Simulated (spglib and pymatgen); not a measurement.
AlPt$_{3}$ structure problem

```cif
data_Al2Pt6
_chemical_formula_sum 'Al2 Pt6'
_space_group_name_H-M_alt 'P4/mbm'
_space_group_IT_number 127
_space_group_name_Hall '-P 4 2ab'
_cell_length_a 5.53444
_cell_length_b 5.53444
_cell_length_c 3.94175
_cell_angle_alpha 90.000
_cell_angle_beta 90.000
_cell_angle_gamma 90.000
loop_
_atom_site_label
_atom_site_type_symbol
_atom_site_symmetry_multiplicity
_atom_site_Wyckoff_symbol
_atom_site_fract_x
_atom_site_fract_y
_atom_site_fract_z
_atom_site_occupancy
Al1 Al 2 c 0.00000 0.50000 0.50000 1
Pt1 Pt 4 g 0.26309 0.23691 0.00000 1
Pt2 Pt 2 b 0.50000 0.50000 0.50000 1
```

**Question.** Compute the powder pattern for Cu Kα1 radiation (λ = 1.54056 Å).

**Answer.** Simulated powder pattern, Cu Kα1, λ = 1.54056 Å (kinematic, ideal powder, no thermal factors, no anomalous dispersion; the 30 strongest lines at most, above 1 %, up to 2θ = 90°):

| 2θ (°) | d (Å) | I/Imax (%) | hkl |
|---|---|---|---|
| 22.54 | 3.942 | 8.0 | (001) |
| 22.70 | 3.913 | 15 | (110) |
| 32.21 | 2.777 | 14 | (111) |
| 32.32 | 2.767 | 6.2 | (200) |
| 36.26 | 2.475 | 1.4 | (210) |
| 39.77 | 2.265 | 100 | (201) |
| 43.12 | 2.096 | 1.8 | (211) |
| 46.01 | 1.971 | 17 | (002) |
| 46.36 | 1.957 | 32 | (220) |
| 51.90 | 1.760 | 3.5 | (112) |
| 52.14 | 1.753 | 3.2 | (221) |
| 52.22 | 1.750 | 3.9 | (310) |
| 57.35 | 1.605 | 2.5 | (202) |
| 57.57 | 1.600 | 4.9 | (311) |
| 67.38 | 1.389 | 21 | (222) |
| 67.66 | 1.384 | 10 | (400) |
| 72.12 | 1.309 | 3.1 | (312) |
| 72.32 | 1.306 | 1.1 | (401) |
| 74.63 | 1.271 | 1.4 | (411) |
| 76.40 | 1.246 | 1.2 | (113) |
| 76.92 | 1.238 | 1.5 | (331) |
| 80.93 | 1.187 | 13 | (203) |
| 81.44 | 1.181 | 25 | (421) |
| 85.72 | 1.132 | 11 | (402) |

Structure: Materials Project mp-1079182, relaxed with DFT. Analysis: spglib and pymatgen, 0.01 Å.
